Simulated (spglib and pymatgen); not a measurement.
**MgRh$_{3}$ structure problem**

Consider the following.

```yaml
crystal:
  lattice:
    - [-1.37854, 4.35603, 2.35690]
    - [1.37854, -4.35603, 2.35690]
    - [1.37854, 4.35603, -2.35690]
  atoms:
    - { symbol: Mg, position: [0.16578, 0.66578, 0.50000] }
    - { symbol: Rh, position: [0.74057, 0.99453, 0.74604] }
    - { symbol: Rh, position: [0.24849, 0.99453, 0.25396] }
    - { symbol: Rh, position: [0.67850, 0.67850, 0.00000] }
```

Problem. Find the space group, the conventional cell and the occupied Wyckoff positions.

Solution. Orthorhombic, point group mm2, Pearson symbol oI8; the primitive cell holds 4 atoms. Sites, in one of the equivalent choices of origin:

Space group Imm2 (No. 44); a = 2.757 Å, b = 8.712 Å, c = 4.714 Å, α = 90.00°, β = 90.00°, γ = 90.00°

```
atom  site  symmetry       x       y       z
----  ----  --------  ------  ------  ------
Mg      2b       mm2  0.5000  0.0000  0.1658
Rh      4d       m..  0.5000  0.2460  0.4945
Rh      2a       mm2  0.0000  0.0000  0.6785
```

The structure is the DFT-relaxed one (GGA, GGA+U or r2SCAN) of Materials Project entry mp-865611. (spglib and pymatgen; tolerance 0.01 Å.)
